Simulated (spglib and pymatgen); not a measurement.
```yaml
crystal:
  lattice:
    - [2.60410, 1.50348, 3.80709]
    - [-2.60410, 1.50348, 3.80709]
    - [0.00000, -3.00696, 3.80709]
  atoms:
    - { symbol: Lu, position: [0.37115, 0.37115, 0.37115] }
    - { symbol: Lu, position: [0.62885, 0.62885, 0.62885] }
    - { symbol: Al, position: [0.00000, 0.00000, 0.00000] }
    - { symbol: Co, position: [0.50000, 0.00000, 0.00000] }
    - { symbol: Co, position: [0.00000, 0.50000, 0.00000] }
    - { symbol: Co, position: [0.00000, 0.00000, 0.50000] }
```

Problem. Give the reciprocal lattice vectors (with 2π) and the volume of the Brillouin zone.

Solution. rows in 1/Å:
```
 1.2064   0.6965   0.5501
-1.2064   0.6965   0.5501
 0.0000  -1.3930   0.5501
```

Zone volume 2.774 Å⁻³.

Problem. How many irreducible k-points remain of a Γ-centred 5×5×5 mesh, with time reversal?

Solution. 19 of 125.

Problem. Give a standard band path and its points in this reciprocal basis.

Solution. One answer among several that fit: the path of Hinuma et al. (seekpath, lattice type hR1): Γ–T, T–H_2, H_0–L, L–Γ, Γ–S_0, S_2–F, F–Γ.

| point | k1 | k2 | k3 |
|---|---|---|---|
| Γ | 0.0000 | 0.0000 | 0.0000 |
| T | 0.5000 | 0.5000 | 0.5000 |
| H_2 | 0.7294 | 0.2706 | 0.5000 |
| H_0 | 0.5000 | -0.2706 | 0.2706 |
| L | 0.5000 | 0.0000 | 0.0000 |
| S_0 | 0.3853 | -0.3853 | 0.0000 |
| S_2 | 0.6147 | 0.0000 | 0.3853 |
| F | 0.5000 | 0.0000 | 0.5000 |

The structure is the DFT-relaxed one (GGA, GGA+U or r2SCAN) of Materials Project entry mp-1222339. By spglib and pymatgen, symprec 0.01 Å.
